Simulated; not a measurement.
**W2NO2 MXene monolayer in a perpendicular field**

Wanted: the out-of-plane response of the W2NO2 MXene monolayer. A positive field points along +c.

Main program and level: unnamed code; plane-wave DFT, PBE-D3(BJ), built-in PAW.

## Step 1: The starting structure

The cell holds 5 atoms: 2 O, 2 W and 1 N. Its edges and angles: a = 3.054 Å, b = 3.054 Å, c = 40.557 Å, α = 90.0°, β = 90.0°, γ = 120.0°. Vacuum lies along c.

Coordinates:

```cif
data_structure
_symmetry_space_group_name_H-M 'P 1'
_symmetry_Int_Tables_number 1
_cell_length_a 3.0539
_cell_length_b 3.0539
_cell_length_c 40.5570
_cell_angle_alpha 90.000
_cell_angle_beta 90.000
_cell_angle_gamma 120.000
_cell_volume 327.57
loop_
_atom_site_label
_atom_site_type_symbol
_atom_site_fract_x
_atom_site_fract_y
_atom_site_fract_z
_atom_site_occupancy
O1 O 0.33333 0.66667 0.44135 1
W2 W 0.66667 0.33333 0.47029 1
N3 N 0.00000 0.00000 0.50000 1
W4 W 0.33333 0.66667 0.52971 1
O5 O 0.66667 0.33333 0.55865 1
```

## Step 2: Relaxing the slab

The starting cell is a guess, so the in-plane lattice and the atoms are relaxed first, with the slab cut off from its images along the normal.

input.yaml

```yaml
crystal:
  lattice:
    - [3.053908, 0.0, 0.0]
    - [-1.526954, 2.6447619088, 0.0]
    - [0.0, 0.0, 40.5570130463]
  atoms:
    - { symbol: O, position: [0.3333333333, 0.6666666667, 0.4413540016] }
    - { symbol: W, position: [0.6666666667, 0.3333333333, 0.4702889675], spin: 1.0 }
    - { symbol: "N", position: [0.0, 0.0, 0.5] }
    - { symbol: W, position: [0.3333333333, 0.6666666667, 0.5297110325], spin: 1.0 }
    - { symbol: O, position: [0.6666666667, 0.3333333333, 0.5586459984] }
  periodic: [true, true, false]
magnetization:
  spin_polarized: true
kpoints:
  mp_grid: { grid: [12, 12, 1] }
hamiltonian:
  xc: pbe
  dispersion: d3bj
scf:
  occupations: { method: fermi_dirac, width: 0.05 }
  convergence: { dr2_threshold: 1.0e-09 }
relax:
  f_tol: 0.004
  max_steps: 90
  cell: {}
output:
  write_potential: true
  write_density: true
  volumetric_format: npy
```

Launch:

```sh
dft run input.yaml --threads 4 --pin off --max-ram 6144MiB --backend cpu --events-out ev --progress --plain --runs-dir out
```

Numbers of over 12 decimals in the logs are rounded to 6 here.

Log:

```text
Warning: relax.cell: scf.convergence.dr2_threshold = 1e-9 eV is looser than the 2.29600633492e-10 eV advised for a relaxation that steers and ends on the stress (1e-10 eV for each atom of the cell: 5, times the square of relax.cell.stress_2d_tol = 0.05 N/m over 14.8 Å (the atoms' height at the walk's start and 5 Å past either face), 3.388e-2 GPa, over a crystal's default 0.05). What an SCF threshold leaves in a stress goes as its square root, and in the free energy as the threshold itself, and one threshold admits the most on a small cell: [figures from the program's tests cut] Set scf.convergence.dr2_threshold to 2.29600633492e-10 eV or tighter. [rest of the remark cut]
Engine: dft, x86_64-unknown-linux-gnu
Pseudopotentials: kind: paw
Pseudopotential: O, paw, valence charge 6, recommended cutoff 420 eV (normal), O.paw
Pseudopotential: W, paw, valence charge 14, recommended cutoff 420 eV (normal), W.paw
Pseudopotential: N, paw, valence charge 5, recommended cutoff 420 eV (normal), N.paw
Functional definition: PBE
  parameter kappa = 0.804
  parameter beta = 0.066725
  exchange = pbe_x(kappa = kappa, mu = beta*pi^2/3)
  correlation = pbe_c(beta = beta)
Crystal: 5 atoms, lattice volume = 327.573 Å³
Basis set: ecut = 420 eV, 6387 PW (Γ), exchange–correlation on 48×48×576 points (8 copies of the dense FFT grid, shifted against one another)
Bands: 29, of which v1, the nominal top of the filled ones, is band 23 counted from 1 (22 counted from 0)
Symmetry: 12 space group operations
Space group: P-3m1 (ITA 164), of the structure as read, at distance tolerance 6.9e-5 Å
Magnetic group: BNS 164.85 (UNI 1315), of the structure as read, at distance tolerance 6.9e-5 Å
k-points: 19 of 144
Non-local potential: O, projectors of the file, l = 0: 2, l = 1: 2, l = 2: 1
Non-local potential: W, projectors of the file, l = 0: 3, l = 1: 2, l = 2: 2, l = 3: 1
Non-local potential: N, projectors of the file, l = 0: 2, l = 1: 2, l = 2: 1
PAW form: soft (Blöchl's): semilocal exchange-correlation on the pseudo side does not see the compensation charge
PAW one-centre angular grid: O, 110 points (default); XC on 64 Gauss nodes
PAW one-centre angular grid: W, 590 points (default); XC on 64 Gauss nodes
PAW one-centre angular grid: N, 110 points (default); XC on 64 Gauss nodes
Initial density: superposition of atomic densities (neutral atoms: chi_scale 0, normalization atom)
Starting moments: Σ|m| = 2 μB on 2 of 5 sites
Initial wavefunctions: pseudopotential atomic-orbital guess
Functional: x = pbe(κ = 0.804, μ = 0.219515), c = pbe(β = 0.066725)
SCF iter   1: F=—  HF=-22292.306994 eV  |F-HF|=—  |Δ(HF+E_count)|=         —  Δρ=3.48e-2 (↑3.48e-2 ↓3.15e-2)  dr2=1.65e1  dr2_m=7.65e-2  M=1.169 μB ∫|m|=1.217 μB  β_m=0.30  ethr=3.10e-3  ⟨swp⟩=14.9  Hψ=8757  notcnv=0
Mixer restart at iter 1: flushing history
preconditioner: auto → LDOS  [metal: Δε(μ)=0.016 eV  Ē_g=11.494 eV  σ=0.050 eV  W_gap=0.08  n_scr=24 (ndim 8)  ℏωp=11.0 eV  f_vac=0.805  D(μ)=3.20/eV (n_scr^D=16)]
spin=Collinear: LDOS preconditioning applied to the charge; magnetization (m = ρ↑ − ρ↓) channel mixes plain (no charge-response kernel on spin).
SCF iter   2: F=—  HF=-22289.969293 eV  |F-HF|=—  |Δ(HF+E_count)|=    2.34e0  Δρ=2.17e-2 (↑2.17e-2 ↓1.93e-2)  dr2=6.71e0  dr2_m=4.17e-2  M=1.097 μB ∫|m|=1.153 μB  β_m=0.53  ethr=3.10e-3  ⟨swp⟩=3.1  Hψ=2402  notcnv=0  defer=23
SCF iter   3: F=—  HF=-22288.497719 eV  |F-HF|=—  |Δ(HF+E_count)|=    1.47e0  Δρ=4.77e-3 (↑4.77e-3 ↓4.16e-3)  dr2=2.59e-1  dr2_m=8.14e-3  M=0.853 μB ∫|m|=0.918 μB  β_m=0.62  ethr=3.10e-3  ⟨swp⟩=5.2  Hψ=3548  notcnv=0  defer=22
SCF iter   4: F=—  HF=-22288.539248 eV  |F-HF|=—  |Δ(HF+E_count)|=         —  Δρ=3.50e-3 (↑3.50e-3 ↓3.18e-3)  dr2=1.62e-2  dr2_m=3.06e-2  M=0.391 μB ∫|m|=0.443 μB  β_m=0.62  ethr=5.76e-4  ⟨swp⟩=4.2  Hψ=2569  notcnv=0  defer=10
SCF iter   5: F=—  HF=-22288.541415 eV  |F-HF|=—  |Δ(HF+E_count)|=   2.17e-3  Δρ=1.94e-3 (↑1.87e-3 ↓1.94e-3)  dr2=1.01e-3  dr2_m=1.06e-2  M=0.284 μB ∫|m|=0.320 μB  β_m=0.81  ethr=3.61e-5  ⟨swp⟩=3.7  Hψ=2903  notcnv=0  defer=10
SCF iter   6: F=—  HF=-22288.544139 eV  |F-HF|=—  |Δ(HF+E_count)|=   2.72e-3  Δρ=6.73e-4 (↑6.62e-4 ↓6.73e-4)  dr2=4.26e-4  dr2_m=1.24e-3  M=0.117 μB ∫|m|=0.132 μB  β_m=0.91  ethr=2.24e-6  ⟨swp⟩=4.6  Hψ=3246  notcnv=0  defer=10
SCF iter   7: F=—  HF=-22288.544581 eV  |F-HF|=—  |Δ(HF+E_count)|=   4.42e-4  Δρ=2.24e-4 (↑2.24e-4 ↓1.94e-4)  dr2=4.75e-5  dr2_m=1.17e-4  M=0.036 μB ∫|m|=0.040 μB  β_m=0.94  ethr=9.46e-7  ⟨swp⟩=3.7  Hψ=2706  notcnv=0  defer=10
SCF iter   8: F=—  HF=-22288.544631 eV  |F-HF|=—  |Δ(HF+E_count)|=   5.02e-5  Δρ=4.46e-5 (↑4.46e-5 ↓3.55e-5)  dr2=1.86e-5  dr2_m=2.02e-6  M=0.004 μB ∫|m|=0.005 μB  β_m=0.84  ethr=1.06e-7  ⟨swp⟩=4.5  Hψ=3054  notcnv=0  defer=10
SCF iter   9: F=—  HF=-22288.544617 eV  |F-HF|=—  |Δ(HF+E_count)|=   1.45e-5  Δρ=1.07e-5 (↑9.41e-6 ↓1.07e-5)  dr2=5.12e-7  dr2_m=1.61e-7  M=-0.000 μB ∫|m|=0.000 μB  β_m=0.88  ethr=4.13e-8  ⟨swp⟩=3.1  Hψ=2472  notcnv=0  defer=10
SCF iter  10: F=—  HF=-22288.544619 eV  |F-HF|=—  |Δ(HF+E_count)|=   1.88e-6  Δρ=3.17e-6 (↑2.42e-6 ↓3.17e-6)  dr2=2.61e-8  dr2_m=1.69e-8  M=-0.000 μB ∫|m|=0.000 μB  β_m=0.92  ethr=1.14e-9  ⟨swp⟩=3.8  Hψ=2837  notcnv=0  defer=10
SCF iter  11: F=—  HF=-22288.544619 eV  |F-HF|=—  |Δ(HF+E_count)|=   7.07e-8  Δρ=7.43e-7 (↑7.43e-7 ↓5.03e-7)  dr2=1.31e-9  dr2_m=8.12e-10  M=0.000 μB ∫|m|=0.000 μB  β_m=0.96  ethr=5.81e-11  ⟨swp⟩=3.8  Hψ=2830  notcnv=0  defer=10
SCF iter  12: F=—  HF=-22288.544619 eV  |F-HF|=—  |Δ(HF+E_count)|=   4.14e-9  Δρ=2.69e-7 (↑2.37e-7 ↓2.69e-7)  dr2=4.79e-10  dr2_m=3.18e-11  M=0.000 μB ∫|m|=0.000 μB  β_m=0.87  ethr=2.90e-12  ⟨swp⟩=4.8  Hψ=3375  notcnv=0  defer=10
SCF iter  13: F=-22288.544619 eV  HF=-22288.544619 eV  |F-HF|=3.60e-10  |Δ(HF+E_count)|=   2.71e-9  Δρ=5.44e-8 (↑5.44e-8 ↓4.39e-8)  dr2=4.07e-12  dr2_m=5.76e-12  M=0.000 μB ∫|m|=0.000 μB  ethr=1.06e-12  ⟨swp⟩=10.6  Hψ=9650  notcnv=0
WARN: the starting moments were not kept: the SCF closed with an absolute magnetisation of 1.4e-5 μB, where they sum to 2 μB in size (2 sites). That is at most 0.1 of that sum. Measured as dr2_m measures the in/out step, that magnetisation stands 2.4e-11 eV from none, at or under the dr2_threshold of 1.0e-9 eV: it is no larger than a step whose dr2_m would equal this threshold. The system may hold no moment; this SCF [...]
SCF 1 converged in 13 iterations: F = -22288.544619 eV  dr2 = 4.07e-12
  greatest PAW one-centre occupation: 1.000 electrons in one spin orbital (limit 2), on the W atom at site 3 (counted from 0), in its partial waves of l = 0
[...]
relax step   6: F+E_penalty+E_count = -22289.17781517 eV  Δ(F+E_penalty+E_count) = -4.998e-2 eV  max|allowed force component| = 7.704e-2 eV/Å  Δτ_max = 0.0352 Å  P = -0.054 N/m  Ω = 353.006 Å³  energy of the carried Pulay correction = -1.725e-2 eV  fix = [c, alpha, beta]  reactions: c -0.000 N/m  (10 SCF iters, accepted)
relax step   7: F+E_penalty+E_count = -22289.17875107 eV  Δ(F+E_penalty+E_count) = -9.359e-4 eV  max|allowed force component| = 2.392e-2 eV/Å  Δτ_max = 0.0094 Å  P = -0.100 N/m  Ω = 352.418 Å³  energy of the carried Pulay correction = -1.687e-2 eV  fix = [c, alpha, beta]  reactions: c -0.000 N/m  (8 SCF iters, accepted)
relax step   8: F+E_penalty+E_count = -22289.17881307 eV  Δ(F+E_penalty+E_count) = -6.200e-5 eV  max|allowed force component| = 7.860e-4 eV/Å  Δτ_max = 0.0015 Å  P = +0.001 N/m  Ω = 352.382 Å³  energy of the carried Pulay correction = -1.684e-2 eV  fix = [c, alpha, beta]  reactions: c +0.000 N/m  (6 SCF iters, accepted)
relax step   9: F+E_penalty+E_count = -22289.20443959 eV  Δ(F+E_penalty+E_count) = -2.563e-2 eV  max|allowed force component| = 2.194e-3 eV/Å  Δτ_max = 0.0000 Å  P = +0.528 N/m  Ω = 352.382 Å³  fix = [c, alpha, beta]  reactions: c +0.000 N/m  stress off target by 5.28e-1 N/m on what of the cell is left free  SCF on the basis re-selected at this cell (its energy is not comparable with the rows above)  (6 SCF iters)
relax step  10: F+E_penalty+E_count = -22289.20422770 eV  Δ(F+E_penalty+E_count) = +2.119e-4 eV  max|allowed force component| = 1.038e-3 eV/Å  Δτ_max = 0.0028 Å  P = +0.025 N/m  Ω = 353.296 Å³  energy of the carried Pulay correction = -5.977e-4 eV  fix = [c, alpha, beta]  reactions: c +0.000 N/m  (8 SCF iters, accepted)
iter 1 solved again at ethr=1.74e-7 eV; its pass at ethr=3.10e-3 eV (dr2=7.83e-5 eV) is discarded
SCF iter   1: F=—  HF=-22289.204386 eV  |F-HF|=—  |Δ(HF+E_count)|=         —  Δρ=1.32e-5 (↑1.32e-5 ↓1.32e-5)  dr2=1.05e-7  dr2_m=3.03e-11  M=-0.000 μB ∫|m|=0.000 μB  β_m=0.65  ethr=1.74e-7  ⟨swp⟩=8.0  Hψ=15554  notcnv=0
preconditioner: auto → LDOS  [metal: Δε(μ)=0.105 eV  Ē_g=10.578 eV  σ=0.050 eV  W_gap=0.42  n_scr=22 (ndim 8)  ℏωp=10.6 eV  f_vac=0.825  D(μ)=3.07/eV (n_scr^D=16)]
spin=Collinear: LDOS preconditioning applied to the charge; magnetization (m = ρ↑ − ρ↓) channel mixes plain (no charge-response kernel on spin).
SCF iter   2: F=—  HF=-22289.204756 eV  |F-HF|=—  |Δ(HF+E_count)|=   3.70e-4  Δρ=4.56e-6 (↑4.56e-6 ↓4.56e-6)  dr2=1.39e-8  dr2_m=1.05e-11  M=-0.000 μB ∫|m|=0.000 μB  β_m=0.58  ethr=2.33e-10  ⟨swp⟩=6.1  Hψ=4306  notcnv=0
SCF iter   3: F=—  HF=-22289.204877 eV  |F-HF|=—  |Δ(HF+E_count)|=   1.21e-4  Δρ=1.11e-6 (↑1.11e-6 ↓1.11e-6)  dr2=9.05e-10  dr2_m=4.62e-12  M=-0.000 μB ∫|m|=0.000 μB  β_m=0.64  ethr=3.09e-11  ⟨swp⟩=4.8  Hψ=2656  notcnv=0
SCF iter   4: F=-22289.204895 eV  HF=-22289.204894 eV  |F-HF|=3.11e-7  |Δ(HF+E_count)|=   1.71e-5  Δρ=9.27e-8 (↑8.33e-8 ↓9.27e-8)  dr2=3.54e-11  dr2_m=9.19e-13  M=-0.000 μB ∫|m|=0.000 μB  ethr=2.01e-12  ⟨swp⟩=17.6  Hψ=11870  notcnv=0
the starting moments were not kept: the SCF closed with an absolute magnetisation of 5.5e-6 μB, where they sum to 2 μB in size (2 sites). That is at most 0.1 of that sum. Measured as dr2_m measures the in/out step, that magnetisation stands 5.2e-12 eV from none, at or under the dr2_threshold of 1.0e-9 eV: it is no larger than a step whose dr2_m would equal this threshold.
SCF 11 converged in 4 iterations: F = -22289.204895 eV  dr2 = 3.54e-11
relax step  11: F+E_penalty+E_count = -22289.20489458 eV  Δ(F+E_penalty+E_count) = -6.669e-4 eV  max|allowed force component| = 1.073e-3 eV/Å  Δτ_max = 0.0000 Å  P = +0.031 N/m  Ω = 353.296 Å³  fix = [c, alpha, beta]  reactions: c +0.000 N/m  stress off target by 3.05e-2 N/m on what of the cell is left free  SCF on the basis re-selected at this cell (its energy is not comparable with the rows above)  (4 SCF iters)
basis re-selected at this cell: Δ(F+E_penalty+E_count) = -6.669e-4 eV, ΔP = +0.006 N/m vs the last step (what re-selecting the basis moved, of the pressure what is left beyond the Pulay correction that the steps carried, after the strain that the cell walked since its last selection, with what the two solves' SCF thresholds leave and, on support functions, any second-order correction that the steps lacked; it is no m [...]
WARN: The output density's exchange-correlation potential varies sharply where the density is thin. Do not read a vacuum level from v_tot or v_xc, or from such a field of the output density. On a cell that repeats whose density bears no net charge and no dipole along the vacuum's axis use v_es (v_loc + v_h of the components); under efield.dipole_correction with no amplitude use v_es + v_field, which holds any externa [...]
SCF converged after 4 iterations
Magnetization: -0.0000 μB (22.5000 up, 22.5000 down)
Absolute magnetization: 0.0000 μB (∫|ρ↑−ρ↓|, with the PAW one-centre terms)
Spin contamination: 0.0000 ħ² per cell (⟨S²⟩ above its minimum at these occupations)
Per-site moments (μB) at R_I (Å): [(-1.2198624938294514e-8, 0.869758), (-1.4433608889376723e-6, 0.867756), (-4.163306098963435e-7, 0.867756), (-1.443360888873439e-6, 0.867756), (-1.2198624918258586e-8, 0.869758)]
Free energy (F): -22289.204895 eV
Harris-Foulkes:  -22289.204894 eV  (|F-HF|=3.11e-7)
Internal energy: -22289.180402 eV  (E = F + TS)
E sigma→0 (E₀):  -22289.192649 eV
Entropy (-TS):   -0.024492 eV (-4.898 meV/atom)
Fermi energy:    -5.518906 eV
--- Per-component energies (eV) ---
  E_band       = -1257.979805
  E_kinetic    = 1386.856839
  E_local      = -180818.352802  (includes V_loc(G=0)·N_el)
  E_nonlocal   = 142.496089
  E_hartree    = 89556.908815
  E_xc         = -741.553403
  E_vxc        = -742.369993  (∫ρ·V_xc dr)
  E_paw        = -17568.294225  (= ΣΔE_a)
  E_vpaw       = -340.433711  (= ΣTr[D̂ρ^β])
  E_aug_tail   = 0.004869  (compensation charges beyond the density's cutoff)
  E_ewald      = 85753.887513
  E_disp       = -1.134098  (pairwise vdW)
  E_smearing   = -0.024492  (= −TS)
  E_closure    = 0.000000  (closes the sum)
  Σ components = -22289.204895   (vs F -22289.204895, Δ=0.00e0)
--- Forces (eV/Å), atoms counted from 1 ---
  atom   1  O     -0.00000000     0.00000000     0.00013402
  atom   2  W     -0.00000000     0.00000000     0.00107250
  atom   3  N      0.00000000     0.00000000     0.00000000
  atom   4  W      0.00000000    -0.00000000    -0.00107250
  atom   5  O      0.00000000    -0.00000000    -0.00013402
  max |Σ_I F_I| component: 1.39e-17 eV/Å
--- 2D stress c σ (N/m, compression-positive) ---
        0.030524       0.000000      -0.000000
        0.000000       0.030524       0.000000
       -0.000000       0.000000       0.000000
  P = ½ c Tr σ = 0.0305 N/m
--- Band table (eV; the first three rows and the last of 38) ---
  k-point 0 ↑: bands = [... 19 lower, -9.1401, -8.2975, -8.2975, -6.2680, -4.4120, -4.4120, -4.2347, -2.7574, ... 2 higher]
  k-point 1 ↑: bands = [... 19 lower, -8.9941, -7.9361, -7.8352, -6.3004, -4.3339, -4.2815, -4.1589, -2.9650, ... 2 higher]
  k-point 2 ↑: bands = [... 19 lower, -8.9953, -7.7599, -7.1867, -6.1225, -4.1231, -4.0525, -3.8796, -3.0972, ... 2 higher]
  k-point 18 ↓: bands = [... 19 lower, -10.2479, -6.5419, -6.5419, -6.3856, -3.6591, -3.6591, -2.9981, -1.3161, ... 2 higher]
  the weakly bound empty levels are not read free of the cell's end (no_gap_told)
--- Relaxed structure (9 steps of the walk, 9 accepted, 2 SCFs on fresh bases) ---
  F+E_penalty+E_count = -22289.20489458 eV   max|allowed force component| = 1.073e-3 eV/Å   (the final SCF, on the basis selected at the relaxed cell)
  cell:  # Å, volume = 353.2959 Å³
    - [3.171546, 0, 0]
    - [-1.585773, 2.746639, 0]
    - [0, 0, 40.5570130463]
  atoms:
    - { symbol: O, position: [0.333333, 0.666667, 0.448689] }
    - { symbol: W, position: [0.666667, 0.333333, 0.474466] }
    - { symbol: N, position: [0, 0, 0.5] }
    - { symbol: W, position: [0.333333, 0.666667, 0.525534] }
    - { symbol: O, position: [0.666667, 0.333333, 0.551311] }
```

Elapsed: 55 s, on 4 threads of Intel Xeon 6975P-C (Granite Rapids), shared host; peak memory 1.1 GiB; 3.5 min of CPU time.

Step by step:

```
step  energy less that of the first step (eV)  largest force component (eV/Å)  volume (Å³)
   1                                   0.0000                          1.0437       327.57
   2                                  -0.1521                          1.1307       328.48
   3                                  -0.3443                          1.5180       333.24
   4                                  -0.4743                          1.2768       336.15
   5                                  -0.5832                          1.3971       354.00
   6                                  -0.6332                          0.0770       353.01
   7                                  -0.6341                          0.0239       352.42
   8                                  -0.6342                          0.0008       352.38
  9*                                  -0.6598                          0.0022       352.38
  10                                  -0.6596                          0.0010       353.30
 11*                                  -0.6603                          0.0011       353.30
```

Relaxation steps marked * repeat the geometry before them on a plane-wave basis chosen anew for their cell, so energy and pressure can jump there.

The run keeps the 12 symmetry operations that it works with, so distortions that break them were not tested.

```
cell as run  before  after  change
      a (Å)   3.054  3.172  +3.9 %
      b (Å)   3.054  3.172  +3.9 %
```

The atoms that moved most (Å, along periodic axes as changes of fractional coordinates times the final cell, across vacuum about the mean position):

```
atom     dx     dy      dz  length
  O5  0.000  0.000  -0.298   0.298
  O1  0.000  0.000   0.298   0.298
  W4  0.000  0.000  -0.169   0.169
  W2  0.000  0.000   0.169   0.169
```

Final coordinates:

```xyz
5
Lattice="3.1715 0.0000 0.0000 -1.5858 2.7466 0.0000 0.0000 0.0000 40.5570" Properties=species:S:1:pos:R:3
O     0.0000    1.8311   18.1975
W     1.5858    0.9155   19.2429
N     0.0000    0.0000   20.2785
W     0.0000    1.8311   21.3141
O     1.5858    0.9155   22.3595
```

Numbers from this step:

```
energy at zero smearing : -22289.1926 eV
```

The lattice constant a goes from 3.054 to 3.172 Å.

(Continued in part 2 of 4.)

[Logs are printed without paths, hosts, clocks, repeated set-up lines and the standing remarks that a program may print on its own settings, such as how far it seeks lower states.]

[Hosts, paths, dates, database ids (printed as entryN), source tags and the programs' standing remarks are cut or masked in the printed files.]

[Maps of the electrostatic potential energy from the program leave out the sawtooth potential of an applied field or a dipole correction, so their vacuum need not be flat; planar profiles and work functions include it.]
